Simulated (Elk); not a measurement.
Elk is run on Si (P1, 4 atoms in the cell), and the run fails. The aim is a self-consistent single point with DFT, PBEsol, all-electron FP-LAPW, Elk's shipped species files, default APW+lo basis.

Cell that was meant: a = 5.0806 Å, b = 5.0806 Å, c = 5.0806 Å, α = 98.23°, β = 98.23°, γ = 135.53°.

Part of the input:

```
    0.6545348498   -0.6545348498    0.3783758195
    0.6545348498    0.6545348498   -0.3783758195

sppath
  'species'

atoms
  1
  'Si.in'
```

The program printed (abridged):

```
│ Elk code version 10.2.4 started │

Error(readspecies): error opening species file speciesSi.in
```

Q: From the messages shown, name the fault and mend the input.

A: The fault is a potential or basis that cannot be found (sppath without its last slash). The input names a file or set that is not where the program looks, or that does not exist under that name. To fix it, correct the name or place the file. The program stopped before any SCF iteration.

An input that runs soundly differs in these lines (not the only fix; some lines may just follow from the change or write a value another way):
```diff
-sppath
-  'species'
-
```

With that input, the run converged in 15 iterations: total energy -31513.5390 eV; top of the valence band (on the code's own zero) 5.03 eV; gap on the k-point mesh 0.66 eV (DFT, PBEsol, all-electron FP-LAPW, Elk's shipped species files, default APW+lo basis).

On the sound input: the starting cell comes from a database of computed structures (which also holds hypothetical and non-ambient phases and stackings), without a prior relaxation at this level. Its atoms were displaced at random from the sites of space group no. 139. Values depend on the basis (sphere radii, cutoffs, local orbitals), which need not be converged.
